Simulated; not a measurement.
Trial structure: [B(Me)3]+ (intended: bonds 3 B–C, 9 C–H), torsions set: C2-B1-C6-H7 = 0 deg, C2-B1-C10-H11 = 60 deg.

```xyz
13

B     -0.0079    -0.0014    -0.0069
C      1.5159    -0.1434    -0.3917
H      1.9035    -1.1407    -0.1916
H      2.1014     0.5337     0.2315
H      1.7395     0.1059    -1.4264
C     -0.5555    -0.6717     1.3124
H      0.2621    -1.1843     1.8206
H     -1.2996    -1.4385     1.1036
H     -0.9847     0.0295     2.0242
C     -0.9827     0.8052    -0.9503
H     -1.0602     0.4088    -1.9598
H     -0.6445     1.8384    -1.0325
H     -1.9874     0.8583    -0.5333
```
Charge +1, spin multiplicity 2.

Does this structure survive relaxation with B3LYP (VWN5)/def2-TZVP, unrestricted, and what comes out?

After 18 energy evaluations the energy has fallen by 80.0 kJ/mol and the intended bonds are there. The end point (Cs): minimum. The set torsions now read 0, 59°.

Final geometry:
```xyz
13

B      0.1752    -0.1093     0.1237
C      1.5718    -0.0882    -0.4668
H      1.8923    -1.1355    -0.5791
H      2.2348     0.3682     0.2843
H      1.7230     0.4226    -1.4166
C     -0.6128    -0.6232     1.3296
H      0.1175    -1.1513     1.9657
H     -1.4052    -1.3244     1.0516
H     -1.0685     0.1808     1.9149
C     -1.0678     0.7845    -0.9458
H     -0.9417     0.1830    -1.8453
H     -0.5819     1.7594    -0.9504
H     -2.0368     0.7332    -0.4662
```

Another start of this set ends 0.81 kJ/mol lower at this level (same bonds; that end against this one: B–C 1.51/1.63 against 1.52/1.53/1.87 Å; sorted bond angles differing by up to 16°; C–B–C–H torsions 4/5/29/52° against 0/57/59°, perhaps another electronic state; Cs). At the end point <S²> = 0.75. Bonds are judged by distance (1.2 times the sum of covalent radii, 1.32 for bridging hydrogen, 1.5 where pieces are held stiffly; atoms across a flat four-ring of two O, N, S or halogen bridges, and doubly bridged s-block atoms, are not joined).

The first relaxation and Hessian took very roughly 8 core-minutes.
